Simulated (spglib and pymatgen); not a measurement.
```cif
data_F6O2V2
_chemical_formula_sum 'V2 O2 F6'
_space_group_name_H-M_alt 'Pc'
_space_group_IT_number 7
_space_group_name_Hall 'P -2yc'
_cell_length_a 5.49012
_cell_length_b 5.31313
_cell_length_c 5.59421
_cell_angle_alpha 90.000
_cell_angle_beta 119.767
_cell_angle_gamma 90.000
loop_
_space_group_symop_operation_xyz
  'x, y, z'
  'x, -y, z+1/2'
loop_
_atom_site_label
_atom_site_type_symbol
_atom_site_symmetry_multiplicity
_atom_site_Wyckoff_symbol
_atom_site_fract_x
_atom_site_fract_y
_atom_site_fract_z
_atom_site_occupancy
V1 V 2 a 0.99240 0.72810 0.43784 1
O1 O 2 a 0.92779 0.54228 0.17723 1
F1 F 2 a 0.07704 0.02427 0.33755 1
F2 F 2 a 0.34740 0.33538 0.18196 1
F3 F 2 a 0.65536 0.16930 0.86543 1
```

### Question
How many optical modes are there at Γ, of which symmetry, and which show in IR and Raman spectra?

### Answer
Point group m, 10 atoms in the primitive cell, 30 modes. Γ = 15A' + 15A''. Acoustic: 2A' + A''. IR active: 13A' + 14A''. Raman active: 13A' + 14A''. Silent: none. (Labels as in phonopy's character tables, standard setting.)

### Question
Can this crystal be polar, piezoelectric or chiral, and how many independent tensor components has it?

### Answer
| Item | Value |
|---|---|
| Point group | m |
| Centre of inversion | no |
| Chiral (Sohncke) group | no |
| Spontaneous polarisation | allowed, components x, z |
| Dielectric tensor | 4 independent; non-zero ε11, ε22, ε33, ε13 |
| Piezoelectric tensor | 10 independent; non-zero d11, d12, d13, d15, d24, d26, d31, d32, d33, d35 |
| Elastic tensor | 13 independent; non-zero C11, C12, C13, C15, C22, C23, C25, C33, C35, C44, C46, C55, C66 |

(Cartesian frame: b along y, a along x; Voigt indices.)

The structure is the DFT-relaxed one (GGA, GGA+U or r2SCAN) of Materials Project entry mp-754919. (spglib and pymatgen; tolerance 0.01 Å.)
